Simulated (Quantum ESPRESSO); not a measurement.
Input and output of a self-consistent single point for MnO₂ (P4_2/mnm, 6 atoms in the cell) (Quantum ESPRESSO)

Level of theory: PBE, SSSP 1.1.2 efficiency (PBE) pseudopotentials (plane waves; Quantum ESPRESSO).

Input:

```fortran
&CONTROL
   calculation = 'scf'
   outdir = './work'
   pseudo_dir = './'
   tprnfor = .true.
   tstress = .true.
/
&SYSTEM
   ibrav = 0
   celldm(1) = 8.15676093
   nat = 6
   ntyp = 2
   ecutwfc = 55
   ecutrho = 440
   occupations = 'smearing'
   smearing = 'fermi-dirac'
   degauss = 0.0073499
   nspin = 2
   starting_magnetization(1) = 0.267
/
&ELECTRONS
   conv_thr = 1.0e-11
   mixing_beta = 0.3
/
ATOMIC_SPECIES
Mn    54.9380  mn_pbe_v1.5.uspp.F.UPF
O     15.9990  O.pbe-n-kjpaw_psl.0.1.UPF
ATOMIC_POSITIONS {crystal}
Mn    0.00000000    0.00000000    0.00000000
Mn    0.50000000    0.50000000    0.50000000
O     0.30492000    0.30492000    0.00000000
O     0.69508000    0.69508000    0.00000000
O     0.19508000    0.80492000    0.50000000
O     0.80492000    0.19508000    0.50000000
K_POINTS {automatic}
5 5 8  0 0 0
CELL_PARAMETERS {alat}
   1.00000000     0.00000000     0.00000000
   0.00000000     1.00000000     0.00000000
   0.00000000     0.00000000     0.65154695
```

Output (repeated stretches shortened):

```
     file O.pbe-n-kjpaw_psl.0.1.UPF: wavefunction(s)  2P renormalized
     Message from routine setup:
     using ibrav=0 with symmetry is DISCOURAGED, use correct ibrav instead
     G-vector sticks info
     --------------------
     sticks:   dense  smooth     PW     G-vecs:    dense   smooth      PW
     Sum        2337    1177    349                55179    19417    3297

     bravais-lattice index     =            0
     lattice parameter (alat)  =       8.1568  a.u.
     unit-cell volume          =     353.5891 (a.u.)^3
     number of atoms/cell      =            6
     number of atomic types    =            2
     number of electrons       =        54.00
     number of Kohn-Sham states=           32
     kinetic-energy cutoff     =      55.0000  Ry
     charge density cutoff     =     440.0000  Ry
     scf convergence threshold =      1.0E-11
     mixing beta               =       0.3000
     number of iterations used =            8  plain     mixing
     Exchange-correlation= SLA  PW   PBX  PBC
                           (   1   4   3   4   0   0   0)

     crystal axes: (cart. coord. in units of alat)
               a(1) = (   1.000000   0.000000   0.000000 )
               a(2) = (   0.000000   1.000000   0.000000 )
               a(3) = (   0.000000   0.000000   0.651547 )

     reciprocal axes: (cart. coord. in units 2 pi/alat)
               b(1) = (  1.000000  0.000000  0.000000 )
               b(2) = (  0.000000  1.000000  0.000000 )
               b(3) = (  0.000000  0.000000  1.534809 )

     ./mn_pbe_v1.5.uspp.F.UPF
     Pseudo is Ultrasoft + core correction, Zval = 15.0
     Using radial grid of  859 points,  6 beta functions with:
     Q(r) pseudized with  8 coefficients,  rinner =    0.950   0.950   0.950
                                                       0.950   0.950

     ./O.pbe-n-kjpaw_psl.0.1.UPF
     Pseudo is Projector augmented-wave + core cor, Zval =  6.0
   [... lines left out ...]

     16 Sym. Ops., with inversion, found ( 8 have fractional translation)

   Cartesian axes

     site n.     atom                  positions (alat units)
         1        Mn     tau(   1) = (   0.0000000   0.0000000   0.0000000  )
         2        Mn     tau(   2) = (   0.5000000   0.5000000   0.3257735  )
         3        O      tau(   3) = (   0.3049200   0.3049200   0.0000000  )
         4        O      tau(   4) = (   0.6950800   0.6950800   0.0000000  )
         5        O      tau(   5) = (   0.1950800   0.8049200   0.3257735  )
         6        O      tau(   6) = (   0.8049200   0.1950800   0.3257735  )

     number of k points=    30  Fermi-Dirac smearing, width (Ry)=  0.0073
                       cart. coord. in units 2pi/alat
        k(    1) = (   0.0000000   0.0000000   0.0000000), wk =   0.0050000
        k(    2) = (   0.0000000   0.0000000   0.1918511), wk =   0.0100000
        k(    3) = (   0.0000000   0.0000000   0.3837022), wk =   0.0100000
   [... 27 lines left out ...]

     Dense  grid:    55179 G-vectors     FFT dimensions: (  60,  60,  36)

     Smooth grid:    19417 G-vectors     FFT dimensions: (  40,  40,  30)

     Initial potential from superposition of free atoms

     starting charge      52.9998, renormalised to      54.0000
     Self-consistent Calculation

     iteration #  1     ecut=    55.00 Ry     beta= 0.30
     Davidson diagonalization with overlap
     ethr =  1.00E-02,  avg # of iterations =  2.0

     total energy              =    -588.08713050 Ry
     estimated scf accuracy    <       4.50692866 Ry

     total magnetization       =     6.00 Bohr mag/cell
     absolute magnetization    =     6.15 Bohr mag/cell

     iteration #  2     ecut=    55.00 Ry     beta= 0.30
     Davidson diagonalization with overlap
     ethr =  8.35E-03,  avg # of iterations =  3.9

     total energy              =    -588.74127311 Ry
     estimated scf accuracy    <       2.12857131 Ry

     total magnetization       =     4.93 Bohr mag/cell
     absolute magnetization    =     5.31 Bohr mag/cell

     iteration #  3     ecut=    55.00 Ry     beta= 0.30
     Davidson diagonalization with overlap
     ethr =  3.94E-03,  avg # of iterations =  2.8

     total energy              =    -589.16674153 Ry
     estimated scf accuracy    <       0.20604195 Ry

     total magnetization       =     5.99 Bohr mag/cell
     absolute magnetization    =     6.34 Bohr mag/cell

   [... 14 blocks of this kind left out ...]

     iteration # 18     ecut=    55.00 Ry     beta= 0.30
     Davidson diagonalization with overlap
     ethr =  1.47E-13,  avg # of iterations =  4.8

     total energy              =    -589.21566312 Ry
     estimated scf accuracy    <          1.3E-10 Ry

     total magnetization       =     5.85 Bohr mag/cell
     absolute magnetization    =     5.96 Bohr mag/cell

     iteration # 19     ecut=    55.00 Ry     beta= 0.30
     Davidson diagonalization with overlap
     ethr =  1.47E-13,  avg # of iterations =  2.6

     Magnetic moment per site  (integrated on atomic sphere of radius R)
     atom   1 (R=0.176)  charge= 11.5609  magn=  2.2896
     atom   2 (R=0.176)  charge= 11.5609  magn=  2.2896
     atom   3 (R=0.176)  charge=  5.1651  magn=  0.1049
     atom   4 (R=0.176)  charge=  5.1651  magn=  0.1049
     atom   5 (R=0.176)  charge=  5.1651  magn=  0.1049
     atom   6 (R=0.176)  charge=  5.1651  magn=  0.1049
     End of self-consistent calculation

 ------ SPIN UP ------------

          k = 0.0000 0.0000 0.0000 (  2441 PWs)   bands (ev):

   -70.0225 -70.0186 -38.7849 -38.7745 -38.7036 -38.7036 -38.6441 -38.6441
    -8.6308  -6.6205  -6.1200  -6.1200   3.4197   4.0696   4.6694   5.6891
     5.6891   7.5411   7.5411   8.1751   9.1616   9.3023   9.4486   9.4486
     9.6302  10.1207  10.5764  10.5764  11.1758  12.0232  12.0536  15.0117

          k = 0.0000 0.0000 0.1919 (  2453 PWs)   bands (ev):

   -70.0206 -70.0170 -38.8054 -38.7958 -38.6997 -38.6997 -38.6431 -38.6431
    -8.4602  -6.5616  -6.1570  -6.1570   3.6473   4.2328   4.8611   5.5538
     5.5538   7.4921   7.8299   7.8299   8.5625   9.0105   9.0105   9.3400
     9.7480  10.2808  10.9456  10.9512  10.9512  11.9408  12.3657  14.6860

   [... 28 blocks of this kind left out ...]

 ------ SPIN DOWN ----------

          k = 0.0000 0.0000 0.0000 (  2441 PWs)   bands (ev):

   -66.9191 -66.9143 -35.7637 -35.7507 -35.7014 -35.7014 -35.6175 -35.6175
    -8.3894  -6.3713  -5.8905  -5.8905   3.9735   4.8917   5.5699   6.4453
     6.4453   7.8406   7.8406   8.2995  10.1862  10.8663  10.8663  11.4616
    12.0081  12.3628  12.5023  12.5023  12.6964  14.0428  14.8328  16.3910

          k = 0.0000 0.0000 0.1919 (  2453 PWs)   bands (ev):

   -66.9169 -66.9126 -35.7880 -35.7761 -35.6965 -35.6965 -35.6164 -35.6164
    -8.2181  -6.3131  -5.9259  -5.9259   4.1851   5.0310   5.7717   6.2540
     6.2540   7.7574   8.1949   8.1949   9.4149  10.3335  10.3335  11.3987
    12.4403  12.4690  12.5498  12.9103  12.9103  14.3082  14.7297  16.1187

   [... 28 blocks of this kind left out ...]

     the Fermi energy is    12.1218 ev

!    total energy              =    -589.21566312 Ry
     estimated scf accuracy    <          6.5E-12 Ry
     smearing contrib. (-TS)   =      -0.00355145 Ry
     internal energy E=F+TS    =    -589.21211168 Ry

     The total energy is F=E-TS. E is the sum of the following terms:
     one-electron contribution =    -250.27101247 Ry
     hartree contribution      =     155.16637337 Ry
     xc contribution           =     -82.98707345 Ry
     ewald contribution        =    -373.06522838 Ry
     one-center paw contrib.   =     -38.05517074 Ry

     total magnetization       =     5.85 Bohr mag/cell
     absolute magnetization    =     5.96 Bohr mag/cell

     convergence has been achieved in  19 iterations

     Forces acting on atoms (cartesian axes, Ry/au):

     atom    1 type  1   force =     0.00000000    0.00000000    0.00000000
     atom    2 type  1   force =     0.00000000    0.00000000   -0.00000000
     atom    3 type  2   force =    -0.00828500   -0.00828500   -0.00000000
     atom    4 type  2   force =     0.00828500    0.00828500   -0.00000000
     atom    5 type  2   force =     0.00828500   -0.00828500   -0.00000000
     atom    6 type  2   force =    -0.00828500    0.00828500   -0.00000000

     Total force =     0.023434     Total SCF correction =     0.000001

          total   stress  (Ry/bohr**3)                   (kbar)     P=      227.47
   0.00150214   0.00000000   0.00000000          220.97        0.00        0.00
   0.00000000   0.00150214   0.00000000            0.00      220.97        0.00
   0.00000000   0.00000000   0.00163470            0.00        0.00      240.47

   JOB DONE.
```

The run converged in 19 iterations.

The starting cell comes from a database of computed structures (which also holds hypothetical and non-ambient phases and stackings), without a prior relaxation at this level. Its lattice was rescaled by a random factor within 2.5 % of one. The magnetic order is the one reached from the typed start; others were not searched systematically. With a pressure of about 23 GPa the cell is away from its equilibrium volume at this level.

Cost on one core of a shared machine: roughly 3 min.
